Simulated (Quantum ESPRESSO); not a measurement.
Input and output of a self-consistent single point for GeTe (R3m, 2 atoms in the cell) (Quantum ESPRESSO)

Method: PBE, GBRV 1.5 ultrasoft (PBE) pseudopotentials (plane waves; Quantum ESPRESSO).

This input was run:

```fortran
&CONTROL
   calculation = 'scf',
   prefix = 'scf',
   outdir = './tmp',
   pseudo_dir = './',
   tprnfor = .true.,
   tstress = .true.,
/
&SYSTEM
   ibrav = 0,
   nat = 2,
   ntyp = 2,
   ecutwfc = 50,
   ecutrho = 250,
   occupations = 'fixed',
   nbnd = 12,
/
&ELECTRONS
   conv_thr = 1.0d-9,
   mixing_beta = 0.4,
/
ATOMIC_SPECIES
Ge    72.6300  ge_pbe_v1.4.uspp.F.UPF
Te   127.6000  te_pbe_v1.uspp.F.UPF
ATOMIC_POSITIONS {angstrom}
Ge    0.0000000000    0.0000000000   11.1922531925
Te    0.0000000000    0.0000000000    5.9645506248
K_POINTS {automatic}
9 9 9  0 0 0
CELL_PARAMETERS {angstrom}
   2.1405740215     1.2358609876     3.7599660000
  -2.1405740215     1.2358609876     3.7599660000
   0.0000000000    -2.4717219751     3.7599660000
```

Output (repeated stretches shortened):

```
     Message from routine setup:
     using ibrav=0 with symmetry is DISCOURAGED, use correct ibrav instead
     G-vector sticks info
     --------------------
     sticks:   dense  smooth     PW     G-vecs:    dense   smooth      PW
     Sum        1205     971    297                26867    19267    3329

     bravais-lattice index     =            0
     lattice parameter (alat)  =       8.5031  a.u.
     unit-cell volume          =     402.7464 (a.u.)^3
     number of atoms/cell      =            2
     number of atomic types    =            2
     number of electrons       =        20.00
     number of Kohn-Sham states=           12
     kinetic-energy cutoff     =      50.0000  Ry
     charge density cutoff     =     250.0000  Ry
     scf convergence threshold =      1.0E-09
     mixing beta               =       0.4000
     number of iterations used =            8  plain     mixing
     Exchange-correlation= SLA  PW   PBE  PBE
                           (   1   4   3   4   0   0   0)

     crystal axes: (cart. coord. in units of alat)
               a(1) = (   0.475721   0.274658   0.835615 )
               a(2) = (  -0.475721   0.274658   0.835615 )
               a(3) = (   0.000000  -0.549316   0.835615 )

     reciprocal axes: (cart. coord. in units 2 pi/alat)
               b(1) = (  1.051036  0.606816  0.398908 )
               b(2) = ( -1.051036  0.606816  0.398908 )
               b(3) = (  0.000000 -1.213631  0.398908 )

     ./ge_pbe_v1.4.uspp.F.UPF
     Pseudo is Ultrasoft + core correction, Zval = 14.0
     Using radial grid of  873 points,  6 beta functions with:
     Q(r) pseudized with  8 coefficients,  rinner =    1.400   1.400   1.400
                                                       1.400   1.400

     ./te_pbe_v1.uspp.F.UPF
     Pseudo is Ultrasoft + core correction, Zval =  6.0
     Using radial grid of  891 points,  5 beta functions with:
     Q(r) pseudized with  6 coefficients,  rinner =    1.800   1.800   1.800
                                                       1.800   1.800

     atomic species   valence    mass     pseudopotential
     Ge               14.00    72.63000     Ge( 1.00)
     Te                6.00   127.60000     Te( 1.00)

      6 Sym. Ops. (no inversion) found

   Cartesian axes

     site n.     atom                  positions (alat units)
         1        Ge     tau(   1) = (   0.0000000   0.0000000   2.4873668  )
         2        Te     tau(   2) = (   0.0000000   0.0000000   1.3255619  )

     number of k points=    85
                       cart. coord. in units 2pi/alat
        k(    1) = (   0.0000000   0.0000000   0.0000000), wk =   0.0027435
        k(    2) = (   0.0000000  -0.1348479   0.0443231), wk =   0.0164609
        k(    3) = (   0.0000000  -0.2696959   0.0886462), wk =   0.0164609
   [... 82 lines left out ...]

     Dense  grid:    26867 G-vectors     FFT dimensions: (  45,  45,  45)

     Smooth grid:    19267 G-vectors     FFT dimensions: (  40,  40,  40)

     Initial potential from superposition of free atoms

     starting charge      19.9989, renormalised to      20.0000

     Self-consistent Calculation

     iteration #  1     ecut=    50.00 Ry     beta= 0.40
     Davidson diagonalization with overlap
     ethr =  1.00E-02,  avg # of iterations =  2.5

     Threshold (ethr) on eigenvalues was too large:
     Diagonalizing with lowered threshold

     Davidson diagonalization with overlap
     ethr =  5.08E-05,  avg # of iterations =  4.1

     total energy              =    -240.16136195 Ry
     estimated scf accuracy    <       0.00993638 Ry

     iteration #  2     ecut=    50.00 Ry     beta= 0.40
     Davidson diagonalization with overlap
     ethr =  4.97E-05,  avg # of iterations =  2.0

     total energy              =    -240.16250257 Ry
     estimated scf accuracy    <       0.00214207 Ry

     iteration #  3     ecut=    50.00 Ry     beta= 0.40
     Davidson diagonalization with overlap
     ethr =  1.07E-05,  avg # of iterations =  1.1

     total energy              =    -240.16259589 Ry
     estimated scf accuracy    <       0.00053800 Ry

   [... 5 blocks of this kind left out ...]

     iteration #  9     ecut=    50.00 Ry     beta= 0.40
     Davidson diagonalization with overlap
     ethr =  1.92E-11,  avg # of iterations =  3.9

     total energy              =    -240.16262784 Ry
     estimated scf accuracy    <          1.3E-09 Ry

     iteration # 10     ecut=    50.00 Ry     beta= 0.40
     Davidson diagonalization with overlap
     ethr =  6.60E-12,  avg # of iterations =  2.0

     End of self-consistent calculation

          k = 0.0000 0.0000 0.0000 (  2391 PWs)   bands (ev):

   -18.4766 -18.4766 -18.4694 -18.4694 -18.4668  -6.2467   1.0779   4.6564
     4.7928   4.7928   8.7668   9.4430

          k = 0.0000-0.1348 0.0443 (  2395 PWs)   bands (ev):

   -18.4767 -18.4764 -18.4695 -18.4695 -18.4666  -6.1329   0.6750   4.5801
     4.7483   5.0027   8.6288   9.1698

   [... 83 blocks of this kind left out ...]

     highest occupied, lowest unoccupied level (ev):     6.1268    6.8824

!    total energy              =    -240.16262784 Ry
     estimated scf accuracy    <          4.9E-11 Ry

     The total energy is the sum of the following terms:
     one-electron contribution =    -153.10099955 Ry
     hartree contribution      =      91.28287952 Ry
     xc contribution           =     -72.59152486 Ry
     ewald contribution        =    -105.75298294 Ry

     convergence has been achieved in  10 iterations

     Forces acting on atoms (cartesian axes, Ry/au):

     atom    1 type  1   force =     0.00000000    0.00000000   -0.00227265
     atom    2 type  2   force =     0.00000000    0.00000000    0.00227265

     Total force =     0.003214     Total SCF correction =     0.000040

          total   stress  (Ry/bohr**3)                   (kbar)     P=      -18.30
  -0.00013007   0.00000000  -0.00000000          -19.13        0.00       -0.00
   0.00000000  -0.00013007   0.00000000            0.00      -19.13        0.00
   0.00000000   0.00000000  -0.00011301            0.00        0.00      -16.63

   JOB DONE.
```

The run converged in 10 iterations.

The starting cell comes from a database of computed structures (which also holds hypothetical and non-ambient phases and stackings), without a prior relaxation at this level. Its lattice was rescaled by a random factor within 2.5 % of one. Spin-orbit coupling is off.

Cost on one core of a shared machine: roughly 40 s.
